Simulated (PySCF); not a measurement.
Gas-phase reaction: SF3 + O = SO + 3 F

Energies from PySCF (xtb for GFN2), thermal terms from the rigid-rotor harmonic-oscillator model, ideal gas at 1 bar. Table values come from the NASA 1993 polynomials. After a fit of one offset per element over all species, the range-separated, M06-2X, PBE0/def2-QZVP and CCSD(T)/def2-TZVPP enthalpies, where run, lie to one side of the table for SF3 (+47 kJ/mol): a fault of the table's entry, another state or a shared error of the levels is possible; this was not checked at source. † marks an energy on the PBE0/def2-TZVP geometry and frequencies; other levels use their own. MP2 and CCSD(T) freeze the core. 6-31G* has spherical d functions here. Open shells (unrestricted): SF3 (multiplicity 2), O (multiplicity 3), SO (multiplicity 3), F (multiplicity 2). GFN2 has no spin-polarisation term. Spin-orbit splitting is ignored; it lowers the true energy and changes the entropy of O, F. B3LYP is the form with VWN-RPA correlation. For this reaction the table lies outside the span of B3LYP, CCSD(T), M06-2X, MP2, PBE0, r2SCAN, ωB97M-V, ωB97X-V in their largest bases here; which side is off was not settled. MP2 isn't extrapolated to the basis-set limit. CCSD(T) isn't extrapolated to the basis-set limit. The table's entry may be an old estimate for SF3, SO (not checked at source). Warning, point group unlike the PBE0 one: SF3 (GFN2-xTB).

```tsv
level	ΔH°(298 K), kJ
table	497.0
B3LYP/def2-TZVP†	437.7
CCSD(T)/def2-SVP†	?
GFN2-xTB	273.2
HF/6-31G*	?
HF/def2-TZVP†	166.4
MP2/def2-SVP†	356.0
PBE/def2-SVP	?
PBE0/def2-QZVP†	?
PBE0/def2-TZVP	444.2
ωB97M-V/def2-TZVP†	458.2
```

### Question
Some entries are withheld; supply them.

### Answer

- CCSD(T)/def2-SVP†, ΔH°(298 K), kJ: 319.3
- HF/6-31G*, ΔH°(298 K), kJ: 145.3
- PBE/def2-SVP, ΔH°(298 K), kJ: 483.1
- PBE0/def2-QZVP†, ΔH°(298 K), kJ: 449.7
